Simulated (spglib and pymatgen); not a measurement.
The cell below is in an arbitrary setting: basis, origin, orientation and order of atoms are not standard.

```
CELL_PARAMETERS angstrom
     -0.38029    -1.82043    11.32681
     -5.98490     1.41710    10.06139
      2.57026    -7.66991    12.08334
ATOMIC_POSITIONS crystal
  S  0.26140 0.08686 0.33744
  S  0.69450 0.38516 0.03914
  S  0.95830 0.00246 0.42184
  S  0.41390 0.84926 0.57504
  S  0.85670 0.68466 0.73964
  S  0.55650 0.60506 0.81924
  S  0.12430 0.30286 0.12144
  Tm 0.48740 0.23336 0.19094
  Tm 0.71910 0.04346 0.38084
  Tm 0.90930 0.34366 0.08064
  Tm 0.33000 0.45786 0.96644
  Tm 0.09220 0.64296 0.78134
```

Task: Determine the space group and list the independent atoms.

Result: Monoclinic, point group m, Pearson symbol mS24; the primitive cell holds 12 atoms. Sites, in one of the equivalent choices of origin:

Space group Cm (No. 8); a = 12.6433 Å, b = 3.7584 Å, c = 11.4785 Å, α = 90.00°, β = 104.44°, γ = 90.00°

```json
[
 {"atom": "Tm", "site": "2a", "symmetry": "m", "x": "0.3862", "y": "0.5000", "z": "0.5773"},
 {"atom": "Tm", "site": "2a", "symmetry": "m", "x": "0.1107", "y": "0.0000", "z": "0.4199"},
 {"atom": "Tm", "site": "2a", "symmetry": "m", "x": "0.0004", "y": "0.0000", "z": "0.9980"},
 {"atom": "Tm", "site": "2a", "symmetry": "m", "x": "0.2011", "y": "0.5000", "z": "0.8151"},
 {"atom": "Tm", "site": "2a", "symmetry": "m", "x": "0.3006", "y": "0.0000", "z": "0.1882"},
 {"atom": "S", "site": "2a", "symmetry": "m", "x": "0.3416", "y": "0.0000", "z": "0.9490"},
 {"atom": "S", "site": "2a", "symmetry": "m", "x": "0.1594", "y": "0.5000", "z": "0.0506"},
 {"atom": "S", "site": "2a", "symmetry": "m", "x": "0.4589", "y": "0.5000", "z": "0.2128"},
 {"atom": "S", "site": "2a", "symmetry": "m", "x": "0.0412", "y": "0.0000", "z": "0.7830"},
 {"atom": "S", "site": "2a", "symmetry": "m", "x": "0.2572", "y": "0.0000", "z": "0.6459"},
 {"atom": "S", "site": "2a", "symmetry": "m", "x": "0.2390", "y": "0.5000", "z": "0.3508"},
 {"atom": "S", "site": "2a", "symmetry": "m", "x": "0.4948", "y": "0.0000", "z": "0.4934"}
]
```

The structure is the DFT-relaxed one (GGA, GGA+U or r2SCAN) of Materials Project entry mp-1216618. (spglib and pymatgen; tolerance 0.01 Å.)
